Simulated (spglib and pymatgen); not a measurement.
```
PrSbPd
1.0
    4.60216     0.00000     0.00000
   -2.30108     3.98559     0.00000
    0.00000     0.00000     8.07505
Pr Sb Pd
2 2 2
Direct
  0.00000   0.00000   0.99484
  0.00000   0.00000   0.49484
  0.66667   0.33333   0.73307
  0.33333   0.66667   0.23307
  0.66667   0.33333   0.28108
  0.33333   0.66667   0.78108
```

**Question.** Compute the reciprocal basis b1, b2, b3 (a_i·b_j = 2π δ_ij).

**Answer.** rows in 1/Å:
```
1.3653  0.7882  0.0000
0.0000  1.5765  0.0000
0.0000  0.0000  0.7781
```

Zone volume 1.675 Å⁻³.

**Question.** Reduce the Γ-centred 6×6×3 Monkhorst–Pack mesh by symmetry and time reversal: how many points are left?

**Answer.** 14 of 108.

Coordinates from mp-1024964 of the Materials Project (computed, not measured). Analysis: spglib and pymatgen, 0.01 Å.
